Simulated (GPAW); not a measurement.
A self-consistent single point of Mg₃Sb₂ (P-3m1, 5 atoms in the cell) with GPAW.

Computed with PBEsol, GPAW PAW datasets PBEsol (made by gpaw-setup) (plane waves; GPAW).

```yaml
crystal:
  lattice:
    - [2.28000, -3.94908, 0.00000]
    - [2.28000, 3.94908, 0.00000]
    - [0.00000, 0.00000, 7.23000]
  atoms:
    - { symbol: Mg, position: [0.00000, 0.00000, 0.00000] }
    - { symbol: Mg, position: [0.33333, 0.66667, 0.63400] }
    - { symbol: Mg, position: [0.66667, 0.33333, 0.36600] }
    - { symbol: Sb, position: [0.33333, 0.66667, 0.22800] }
    - { symbol: Sb, position: [0.66667, 0.33333, 0.77200] }
```

Reference input (self-consistent single point, DFT PBE, plane waves, GPAW PAW datasets PBE (gpaw-data 1.0.1)): mode = pw; ecut = 800 eV; xc = PBE; kpts = 5 5 3; mesh shift (steps) = 0 0 0; occupations.name = fermi-dirac; occupations.width = 0.02 eV; nbands = -6; convergence.bands = -4; symmetry.symmorphic = false; symmetry.tolerance = 0.0005; maxiter = 120. This run's input differs from it in these lines:

```diff
@@ -16,3 +16,3 @@
 calc = GPAW(mode={'name': 'pw', 'ecut': 800},
-            xc='PBE',
+            xc='PBEsol',
             kpts=(5, 5, 3),
```

Its files differ too (potentials: GPAW PAW datasets PBEsol (made by gpaw-setup)).

Log, with long lists cut:

```
     iter     time        total  log10-change:
                         energy   eigst   dens
iter:   1 --:--:--   -17.363474   +0.70
iter:   2 --:--:--   -17.414558   -0.06  -1.36
iter:   3 --:--:--   -17.054424   -0.57  -1.39
iter:   4 --:--:--   -17.075357   -1.24  -1.86
iter:   5 --:--:--   -17.116363   -1.70  -1.93
iter:   6 --:--:--   -17.060936   -2.13  -1.90
iter:   7 --:--:--   -17.061025   -3.00  -2.96
iter:   8 --:--:--   -17.062234c  -3.80  -2.97
iter:   9 --:--:--   -17.056462c  -3.61  -2.92
iter:  10 --:--:--   -17.056475c  -4.92  -3.67
iter:  11 --:--:--   -17.056474c  -5.76  -3.56
iter:  12 --:--:--   -17.056525c  -5.60  -3.50
iter:  13 --:--:--   -17.056577c  -5.94  -3.69
iter:  14 --:--:--   -17.056593c  -6.65  -3.61
iter:  15 --:--:--   -17.056585c  -4.74  -3.59
iter:  16 --:--:--   -17.056485c  -5.44  -3.68
iter:  17 --:--:--   -17.056484c  -6.98  -4.45c
iter:  18 --:--:--   -17.056484c  -7.87c -4.74c
Converged after 18 iterations.

Dipole moment: (-0.000000, 0.000000, -0.000000) |e|*Ang

Energy contributions relative to reference atoms: (reference = -368722.622918)

Kinetic:         -6.280566
Potential:       +8.601969
External:        +0.000000
XC:             -19.652628
Entropy (-ST):   -0.000297
Local:           +0.274890
SIC:             +0.000000
--------------------------
Free energy:    -17.056632
Extrapolated:   -17.056484

Showing only first 2 kpts
 Kpt  Band  Eigenvalues  Occupancy
  0    28      4.34922    2.00000
  0    29      4.74583    1.88177
  0    30      5.83701    0.00000
  0    31      5.97002    0.00000

  1    28      4.16945    2.00000
  1    29      4.16946    2.00000
  1    30      6.25470    0.00000
  1    31      6.74702    0.00000

Fermi level: 4.80118

Gap: 0.148 eV
Transition (v -> c):
   [... lines left out ...]
Direct gap: 1.091 eV
   [... lines left out ...]
Energy (eV): -17.056484

Forces in eV/Ang:
  0 Mg    0.00000   -0.00000    0.00000
  1 Mg   -0.00000   -0.00000   -0.02264
  2 Mg   -0.00000    0.00000    0.02264
  3 Sb    0.00000    0.00000   -0.10796
  4 Sb   -0.00000   -0.00000    0.10796

Stress tensor:
     0.001624     0.000000     0.000000
     0.000000     0.001624     0.000000
     0.000000     0.000000     0.004125
Stress (GPa, Voigt): [0.2601 0.2601 0.6609 0.     0.     0.    ]
```

The run converged in 18 iterations. GPAW prints stress with tension positive. Against the reference run the pressure goes from 0.97 to -0.39 GPa, the largest force goes from 0.118 to 0.108 eV/Å and the gap on the mesh moves little (0.145 to 0.148 eV).

The starting cell has typed, rounded lattice constants, without a prior relaxation at this level. Spin-orbit coupling is off.

Cost on one core of a shared machine: roughly 2 min.
